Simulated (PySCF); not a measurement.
Gas-phase reaction: B2H6 + 6 F + 2 N = 2 BF3.NH3

Computed with PySCF and rigid-rotor harmonic-oscillator thermochemistry at 1 bar. † marks an energy on the PBE0/def2-TZVP geometry and frequencies; other levels use their own. CCSD(T) freezes the core. 6-31G* has spherical d functions here. Open shells (unrestricted): F (multiplicity 2, electronic degeneracy 6), N (multiplicity 4); the rest are closed-shell singlets. Spin-orbit splitting is ignored; it lowers the true energy and changes the entropy of F. B3LYP is the form with VWN-RPA correlation. Adducts (BF3.NH3) have no counterpoise correction, and HF, PBE, BLYP, B3LYP and PBE0 lack dispersion. BF3.NH3: computed as isolated molecules; such fragments, hydroxides, amides, oligomers or adducts are transient or little studied in the gas. CCSD(T) isn't extrapolated to the basis-set limit; its ΔH°(298 K) is -3762.6 kJ in def2-SVP and -3863.5 kJ in def2-TZVPP. The harmonic model lacks anharmonicity and excited electronic states, which grow with temperature; levels with a mode under 35 cm⁻¹ are left out. Internal rotation in BF3.NH3 is treated as a harmonic vibration of one conformer, which makes the entropy rough.

ΔH° and ΔS° at 298 K: B3LYP/6-31G* -3916 kJ, -897 J/K; BLYP/def2-TZVP† -3966 kJ, -900 J/K; CCSD(T)/def2-TZVPP† -3863 kJ, -900 J/K.

**Question.** With the heat capacities included, give log10 K (1 bar) at 600, 800, 1000, 1200, 2500 K from B3LYP/6-31G*, BLYP/def2-TZVP†, CCSD(T)/def2-TZVPP†.

**Answer.** 
```
T (K)  B3LYP/6-31G*  BLYP/def2-TZVP†  CCSD(T)/def2-TZVPP†
-----  ------------  ---------------  -------------------
600           293.6            297.9                288.9
800           208.2            211.3                204.6
1000          156.9            159.3                154.0
1200          122.6            124.6                120.2
2500           33.6             34.5                 32.3
```
